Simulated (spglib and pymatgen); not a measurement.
TcOF$_{4}$ structure problem

This cell was written in a non-standard basis with a shifted origin.

```xyz
36
Lattice="-4.4520 -7.7110 7.9471 4.4520 -7.7110 7.9471 0.0000 0.0000 7.9471" Properties=species:S:1:pos:R:3 pbc="T T T"
F     -0.3891    -7.2885     9.4155
F      4.1033    -7.2179    11.2203
F      1.7229    -9.5810    11.5843
F      0.6713    -4.7753     9.4155
F      4.1033    -7.2179     7.6108
F     -0.0609   -10.2505    13.3891
F     -1.5138    -8.7011    15.5578
F     -2.3701    -5.4581    11.5843
F     -2.0580    -3.5784     5.4420
F      0.0103    -3.0950     3.2732
F     -0.5844    -5.7258    13.3891
F      0.2668   -12.8960    13.3891
F      0.0103    -3.0950     7.6108
F     -1.5138    -8.7011    11.2203
F      2.3176    -6.9502     9.4155
F     -0.6607    -1.3865     1.4685
F      1.0620    -7.9007    13.3891
F     -2.6578   -10.1364    17.3626
F     -2.9855    -7.4910     9.4155
F     -1.2050   -11.6859    19.5314
F      1.7229    -9.5810    15.1939
F      2.1223    -5.3874    13.3891
F     -2.3701    -5.4581     7.2468
F     -1.2050   -11.6859    15.1939
O      0.0764    -9.9674    17.3626
O     -2.6717    -7.4683    13.3891
O     -2.7951   -10.4196    13.3891
O     -1.8814    -3.8389     9.4155
O      3.6147    -8.8370    13.3891
O     -0.0471   -12.9186    17.3626
Tc    -2.4049    -5.8789    13.3891
Tc    -0.3716    -3.2752     9.4155
Tc     2.1048    -9.4008    13.3891
Tc    -0.3138   -14.5081    17.3626
Tc    -1.5519   -11.4453    13.3891
Tc    -1.1668    -8.9417     9.4155
```

### Question
Reduce this cell to its standard setting and name the space group.

### Answer
Hexagonal, point group 6/m, Pearson symbol hP36; the primitive cell holds 36 atoms. Sites, in one of the equivalent choices of origin:

Space group P6₃/m (No. 176); a = 8.9039 Å, b = 8.9039 Å, c = 7.9471 Å, α = 90.00°, β = 90.00°, γ = 120.00°

```
atom  site  symmetry       x       y       z
----  ----  --------  ------  ------  ------
Tc      6h       m..  0.0595  0.3972  0.2500
O       6h       m..  0.4707  0.1466  0.2500
F      12i         1  0.1141  0.4206  0.0229
F       6h       m..  0.0794  0.2027  0.2500
F       6h       m..  0.1495  0.6421  0.2500
```

Coordinates from mp-27477 of the Materials Project (computed, not measured). Analysis: spglib and pymatgen, 0.01 Å.
